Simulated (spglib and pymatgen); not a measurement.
Eu₃GaP₃ in Cmce

Space group Cmce (No. 64); a = 18.3952 Å, b = 6.2385 Å, c = 12.1680 Å, α = 90.00°, β = 90.00°, γ = 90.00°

```json
[
 {"atom": "Eu", "site": "8f", "symmetry": "m..", "x": "0.0000", "y": "0.3174", "z": "0.1477"},
 {"atom": "Eu", "site": "16g", "symmetry": "1", "x": "0.3236", "y": "0.1939", "z": "0.1319"},
 {"atom": "Ga", "site": "8d", "symmetry": "2..", "x": "0.0870", "y": "0.0000", "z": "0.0000"},
 {"atom": "P", "site": "8f", "symmetry": "m..", "x": "0.0000", "y": "0.2889", "z": "0.3944"},
 {"atom": "P", "site": "16g", "symmetry": "1", "x": "0.1611", "y": "0.2127", "z": "0.1213"}
]
```

Problem. Do the factor-group analysis of the Γ-point phonons.

Solution. Point group mmm, 28 atoms in the primitive cell, 84 modes. Γ = 11Ag + 10B1g + 10B2g + 11B3g + 9Au + 12B1u + 12B2u + 9B3u. Acoustic: B1u + B2u + B3u. IR active: 11B1u + 11B2u + 8B3u. Raman active: 11Ag + 10B1g + 10B2g + 11B3g. Silent: 9Au. (Labels as in phonopy's character tables, standard setting.)

Structure: Materials Project mp-1194348, relaxed with DFT. Worked out with spglib and pymatgen to 0.01 Å.
